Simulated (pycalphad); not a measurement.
All values are pycalphad results on the COST 507 light-alloy database (1999) (1 atm), not direct measurements. The data set is of 1999 and partly superseded. Kinetics are ignored, which matters at the lower temperatures.

Molar enthalpy of Al-7.1Fe (at.%) in equilibrium (SER reference):

```csv
T (°C),H (kJ/mol),phases
1577,52.72,liquid
1502,50.26,liquid
1427,47.81,liquid
1352,45.38,liquid
1277,42.95,liquid
1202,40.52,liquid
1127,38.11,liquid
1052,35.70,liquid
1002,34.10,liquid
977,33.30,liquid
902,28.94,liquid + AL13FE4
827,24.79,liquid + AL13FE4
752,21.32,liquid + AL13FE4
677,18.25,liquid + AL13FE4
652,9.28,fcc + AL13FE4
627,8.45,fcc + AL13FE4
602,7.62,fcc + AL13FE4
527,5.24,fcc + AL13FE4
452,2.96,fcc + AL13FE4
377,0.77,fcc + AL13FE4
302,-1.36,fcc + AL13FE4
227,-3.43,fcc + AL13FE4
```

Cooling from 977 °C to 652 °C, across the freezing range, releases 24.0 kJ/mol, or 827 J/g. The slope is 32 J/(mol K) in the liquid and 34 J/(mol K) just below the solidus, where it includes any heat of precipitation. Liquidus 954 °C, solidus 654 °C. Changes were sought between steps of 25 K, so a narrower field can be missed.

Database names, with the compositions (at.%) that they take in these runs: AL13FE4: Al 76 Fe 24.
